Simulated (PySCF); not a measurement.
**A small calculation by hand: chemical shift, span and skew from a shielding tensor**

Zn(F)(NH2) (FH₂NZn), SMILES [NH2][Zn][F]. Atoms are numbered in the order given.

```xyz
5

Zn    -0.0281    -0.0150     0.0000
F     -1.7871     0.0172     0.0000
N      1.7870     0.1315     0.0000
H      2.2089    -0.3125    -0.8194
H      2.2089    -0.3125     0.8194
```
Charge 0, spin multiplicity 1.

Coordinates come from a PBE-D3(BJ)/def2-TZVP optimisation. The values are those of a single conformer.

GIAO shieldings from PySCF with PBE0/pcSseg-2, non-relativistic, no solvent. The symmetric part of the tensor of N3 has the principal values 255.0, 291.2, 295.9 ppm. The same nucleus in NH3 has σ = 263.3 ppm at this level (PySCF, at its B3LYP-D3(BJ)/def2-TZVP geometry).

Task: Work out the isotropic shielding, the ¹⁵N shift against NH3, the span and the skew.

Result: 
σ(iso) = (σ11 + σ22 + σ33)/3 = 280.7 ppm. δ = σ(ref) − σ(iso) = 263.3 − (280.7) = -17.4 ppm.
Span Ω = σ33 − σ11 = 40.9 ppm. Skew κ = 3(σ(iso) − σ22)/Ω = -0.77. Tumbling in solution averages the tensor to δ; in a static solid the shielding alone would spread this spin-1/2 line over Ω.
